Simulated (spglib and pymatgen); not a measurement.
Te₂Rh: one structure

The cell below is in an arbitrary setting: basis, origin, orientation and order of atoms are not standard.

```xyz
12
Lattice="0.0000 -6.5014 6.5014 6.5014 0.0000 0.0000 6.5014 6.5014 0.0000" Properties=species:S:1:pos:R:3 pbc="T T T"
Rh    10.6485     2.1299     3.7846
Rh     7.3978    -1.1208     3.7846
Rh     7.3978     2.1299     0.5339
Rh    10.6485     5.3806     0.5339
Te     4.9986     1.2785     1.3853
Te     8.2492    -0.2694     6.1838
Te     3.2957    -3.5200     6.1838
Te     6.5464     4.5292     1.3853
Te     4.9986    -0.2694     4.6360
Te     6.5464    -3.5200     4.6360
Te     8.2492     1.2785     2.9331
Te     3.2957    -1.9722     2.9331
```

Task: What is the symmetry of this crystal? Give space group, standard cell and sites.

Result: Cubic, point group m-3, Pearson symbol cP12; the primitive cell holds 12 atoms. Sites, in one of the equivalent choices of origin:

Space group Pa-3 (No. 205); a = 6.5013 Å, b = 6.5013 Å, c = 6.5013 Å, α = 90.00°, β = 90.00°, γ = 90.00°

```
atom  site  symmetry       x       y       z
----  ----  --------  ------  ------  ------
Te      8c       .3.  0.3690  0.3690  0.3690
Rh      4a      .-3.  0.0000  0.0000  0.0000
```

Coordinates from mp-754 of the Materials Project (computed, not measured). Analysis: spglib and pymatgen, 0.01 Å.
